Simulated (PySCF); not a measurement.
Gas-phase reaction: InF + 3 HF → InH₃ + 2 F₂

Computed with PySCF (xtb for GFN2) and rigid-rotor harmonic-oscillator thermochemistry at 1 bar. † marks an energy on the PBE0/def2-TZVP geometry and frequencies; other levels use their own. MP2 freezes the core. All species are closed-shell singlets. In: scalar-relativistic def2 core potential, no spin-orbit coupling. InH₃: computed as isolated molecules; such fragments, hydroxides, amides, oligomers or adducts are transient or little studied in the gas. MP2 isn't extrapolated to the basis-set limit; its ΔH°(298 K) is 1207.0 kJ in def2-SVP and 1293.1 kJ in def2-TZVPP. The harmonic model lacks anharmonicity and excited electronic states, which grow with temperature; levels with a mode under 35 cm⁻¹ are left out.

ΔH° and ΔS° at 298 K: GFN2-xTB 1015 kJ, -125 J/K; HF/def2-TZVP† 1273 kJ, -124 J/K; M06-2X/def2-TZVP† 1243 kJ, -124 J/K; MP2/def2-SVP† 1207 kJ, -124 J/K; PBE0/def2-SVP† 1129 kJ, -124 J/K; r2SCAN/def2-TZVP† 1170 kJ, -124 J/K.

Q: With the heat capacities included, give log10 K (1 bar) at 800, 1000, 1400, 1600, 2000 K from GFN2-xTB, HF/def2-TZVP†, M06-2X/def2-TZVP†, MP2/def2-SVP†, PBE0/def2-SVP†, r2SCAN/def2-TZVP†.

A: 
```csv
T (K),GFN2-xTB,HF/def2-TZVP†,M06-2X/def2-TZVP†,MP2/def2-SVP†,PBE0/def2-SVP†,r2SCAN/def2-TZVP†
800,-72.8,-89.7,-87.7,-85.4,-80.3,-83.0
1000,-59.5,-73.1,-71.5,-69.6,-65.6,-67.7
1400,-44.2,-54.0,-52.8,-51.5,-48.6,-50.1
1600,-39.3,-48.0,-47.0,-45.8,-43.3,-44.6
2000,-32.6,-39.6,-38.8,-37.8,-35.8,-36.9
```
